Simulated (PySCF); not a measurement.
Gas-phase reaction: HNC + 2 H ⇌ CH2NH

Method: PySCF energies plus ideal-gas RRHO corrections (1 bar). † marks an energy on the PBE0/def2-TZVP geometry and frequencies; other levels use their own. MP2 and CCSD(T) freeze the core. Open shells (unrestricted): H (multiplicity 2); the rest are closed-shell singlets. CH2NH: computed as isolated molecules; such fragments, hydroxides, amides, oligomers or adducts are transient or little studied in the gas. MP2 isn't extrapolated to the basis-set limit; its ΔH°(298 K) is -487.6 kJ in def2-SVP and -511.9 kJ in def2-TZVPP. CCSD(T) isn't extrapolated to the basis-set limit; its ΔH°(298 K) is -510.0 kJ in def2-SVP and -531.0 kJ in def2-TZVPP. The harmonic model lacks anharmonicity and excited electronic states, which grow with temperature; levels with a mode under 35 cm⁻¹ are left out.

| level | ΔE electronic, kJ | ΔH°(298 K), kJ | ΔS°(298 K), J/K | ΔG°(1600 K), kJ |
|---|---|---|---|---|
| CCSD(T)/def2-TZVPP† | -583 | -531 | -207 | -156 |
| HF/def2-TZVP† | -459 | -408 | -207 | -33 |
| MP2/def2-TZVPP† | -563 | -512 | -207 | -137 |
| PBE/def2-SVP | -586 | -537 | -206 | -167 |
| ωB97M-V/def2-TZVP† | -582 | -530 | -207 | -155 |
| ωB97X-V/def2-TZVP† | -589 | -537 | -207 | -162 |
ΔH° is lowest at PBE/def2-SVP and highest at HF/def2-TZVP†. No reference value is set beside these.
